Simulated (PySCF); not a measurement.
Gas-phase reaction: 2 SbI3 + 3 H2 ⇌ Sb2 + 6 HI

Method: PySCF energies (xtb for GFN2) plus ideal-gas RRHO corrections (1 bar). † marks an energy on the PBE0/def2-TZVP geometry and frequencies; other levels use their own. CCSD(T) freezes the core. All species are closed-shell singlets. B3LYP is the form with VWN-RPA correlation. I, Sb: scalar-relativistic def2 core potential, no spin-orbit coupling. CCSD(T) isn't extrapolated to the basis-set limit; its ΔH°(298 K) is 305.6 kJ in def2-SVP and 370.6 kJ in def2-TZVPP. The harmonic model lacks anharmonicity and excited electronic states, which grow with temperature; levels with a mode under 35 cm⁻¹ are left out. Soft modes under 120 cm⁻¹ make the harmonic entropy rough for SbI3.

ΔH° and ΔS° at 298 K: B3LYP/def2-TZVP† 425 kJ, 303 J/K; CCSD(T)/def2-SVP† 306 kJ, 303 J/K; GFN2-xTB 540 kJ, 302 J/K; M06-2X/def2-TZVP† 541 kJ, 303 J/K.

Q: With the heat capacities included, give log10 K (1 bar) at 600, 800, 1000, 1400, 2000 K from B3LYP/def2-TZVP†, CCSD(T)/def2-SVP†, GFN2-xTB, M06-2X/def2-TZVP†.

A: 
```csv
T (K),B3LYP/def2-TZVP†,CCSD(T)/def2-SVP†,GFN2-xTB,M06-2X/def2-TZVP†
600,-21.6,-11.2,-31.7,-31.7
800,-12.6,-4.8,-20.2,-20.2
1000,-7.4,-1.1,-13.4,-13.4
1400,-1.4,3.1,-5.8,-5.7
2000,3.0,6.1,-0.1,-0.1
```
